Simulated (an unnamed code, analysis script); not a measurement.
Computed results, one entry a study.

## CrSBr: E(q) by the generalised Bloch theorem

It takes space group Pmmn (No. 59, orthorhombic). The conventional cell has a = 3.540 Å, b = 4.755 Å, c = 8.394 Å, α = 90.00°, β = 90.00°, γ = 90.00°. Nearest to Cr lie 4 S at 2.39 to 2.42 Å and 2 Br at 2.51 Å. S has 4 Cr at 2.39 to 2.42 Å nearest. Br has 2 Cr at 2.51 Å nearest. Farther neighbours and most contacts between anions are not listed.

```
method                   : PBEsol with U = 3.5 eV on Cr d (ortho-atomic projectors), PAW set soft_1 (files made for PBE); spin spirals by the generalised Bloch theorem, no spin–orbit coupling (and 2 further levels or steps)
program                  : the unnamed code and analysis script 1
settings of one run      : cutoff 420 eV, 8×8×4 k-mesh, Fermi-Dirac occupations, smearing width 0.05 eV, cone angle 90 °, directions locked on, wavevectors 9, starting moments 2.95 2.95 0 0 0 0 μB
notes                    : In doubt: warnings of the run leave room for a lower electronic state (unnamed code), so energies may not be the lowest and differences between runs may mislead. The program’s warnings: symmetry auto disabled. No spin model is given, since this treatment keeps to cells with one magnetic atom. States with other phases between the sublattices can lie lower than any point of this path.
lowest point of the path : q = 0
highest point            : 75.0 meV a magnetic atom
```

No spiral that was run lies below the ferromagnetic state at q = 0, and winding the moments costs up to 75.0 meV a magnetic atom. The moments change by at most 3 % from their size at q = 0, so they are well localised.

Wall times in the study that this comes from, which may hold more runs than are used here (unnamed code, CrSBr, 6 atoms, cutoff 420 eV), all on 2 threads of Arm Neoverse V2, shared host:

| run | level | k-mesh | runs | wall time |
| --- | --- | --- | --- | --- |
| SCF | PBEsol+U, spin-polarised | 8×6×4 | 2 | 37 to 53 s each |
| SCF, from a saved state | PBEsol+U, spin spiral | 8×8×4 | 9 | 5 to 9.3 min each |

Each time is that of one step. Some steps read the files of earlier runs, which need not all be listed here.

[Logs and program files are shortened in this print: banners, set-up blocks, solver, clock and traceback lines can be left out without a mark of their own.]

[Logs are printed without paths, hosts, clocks, repeated set-up lines and the standing remarks that a program may print on its own settings, such as how far it seeks lower states.]

[Hosts, paths, dates, database ids (printed as entryN), source tags and the programs' standing remarks are cut or masked in the printed files.]
